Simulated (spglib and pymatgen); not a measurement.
This cell was written in a non-standard basis with a shifted origin.

```
KFeBr3
1.0
   15.54693    -2.91641     8.23706
   -1.53962     7.70792    -5.38176
  -16.90010     4.92620    -4.97146
Br Fe K
12 4 4
Direct
  0.38911   0.93393   0.74034
  0.28478   0.49119   0.74034
  0.99543   0.75732   0.24034
  0.08819   0.35008   0.24034
  0.69451   0.70109   0.24034
  0.08819   0.87770   0.74034
  0.79884   0.50525   0.74034
  0.99543   0.28494   0.74034
  0.28478   0.12977   0.24034
  0.69451   0.73933   0.74034
  0.38911   0.89569   0.24034
  0.79884   0.14383   0.24034
  0.24192   0.92944   0.74034
  0.84170   0.70558   0.24034
  0.84170   0.02922   0.74034
  0.24192   0.60580   0.24034
  0.61696   0.19143   0.24034
  0.46666   0.54113   0.24034
  0.61696   0.09389   0.74034
  0.46666   0.44359   0.74034
```

Task: What is the symmetry of this crystal? Give space group, standard cell and sites.

Result: Orthorhombic, point group mmm, Pearson symbol oP20; the primitive cell holds 20 atoms. Sites, in one of the equivalent choices of origin:

Space group Pnma (No. 62); a = 9.5261 Å, b = 4.0663 Å, c = 15.0770 Å, α = 90.00°, β = 90.00°, γ = 90.00°

```
atom  site  symmetry       x       y       z
----  ----  --------  ------  ------  ------
K       4c       .m.  0.0488  0.7500  0.3252
Fe      4c       .m.  0.1618  0.2500  0.0499
Br      4c       .m.  0.2638  0.2500  0.2036
Br      4c       .m.  0.1807  0.2500  0.4930
Br      4c       .m.  0.0191  0.2500  0.9027
```

Coordinates from mp-23348 of the Materials Project (computed, not measured). By spglib and pymatgen, symprec 0.01 Å.
